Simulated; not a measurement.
C4H9O2 (SMILES CC[OH+]C(C)=O), charge +1, singlet, at a GFN2-xTB geometry. Base run: PBE0/STO-3G.

The program was given this input:
Input for the program:
```yaml
crystal:
  periodic: [false, false, false]
  atoms:
    - {symbol: C, position_ang: [-2.31843446, 0.28439771, 1.24196440]}
    - {symbol: C, position_ang: [-1.45010950, -0.12525503, 0.07544291]}
    - {symbol: O, position_ang: [-0.05452132, -0.21006140, 0.51966858]}
    - {symbol: C, position_ang: [1.07534686, -0.01470810, -0.63901067]}
    - {symbol: C, position_ang: [2.36925533, -0.15519508, 0.00078978]}
    - {symbol: O, position_ang: [0.63097104, 0.15746769, -1.68995539]}
    - {symbol: H, position_ang: [-2.23875717, -0.42724773, 2.06031546]}
    - {symbol: H, position_ang: [-3.35538710, 0.30505176, 0.91865559]}
    - {symbol: H, position_ang: [-2.06286145, 1.28119227, 1.59772560]}
    - {symbol: H, position_ang: [-1.70409230, -1.12088312, -0.29252617]}
    - {symbol: H, position_ang: [-1.51385846, 0.58976437, -0.75023359]}
    - {symbol: H, position_ang: [0.07317367, 0.40909603, 1.26785919]}
    - {symbol: H, position_ang: [2.38272608, -0.99973253, 0.68982188]}
    - {symbol: H, position_ang: [3.12762669, -0.29607056, -0.76999241]}
    - {symbol: H, position_ang: [2.62348295, 0.74414236, 0.56555022]}
basis:
  gaussian:
    orbitals: STO-3G
hamiltonian:
  xc: pbe0
total_charge: 1
```

The base run was repeated with changes; each row names its change, and settings that it needs were set with it.

```tsv
change	E (Eh)
base	-303.78366
functional = cam_b3lyp	-303.92156
functional = revpbe	-304.02831
functional = B2GP-PLYP	-303.50678
functional = PBE0-DH	-303.69715
functional = wB97X	-304.05913
functional = b3lyp5	-303.90453
functional = blyp	-303.92883
functional = B2PLYP	-303.61991
functional = hf	-302.35039
functional = b3lyp	-304.08199
functional = blyp; dispersion = d3bjatm	-303.94963
functional = hse06	-303.76760
```

Totals shift with the method and basis; they matter in differences.
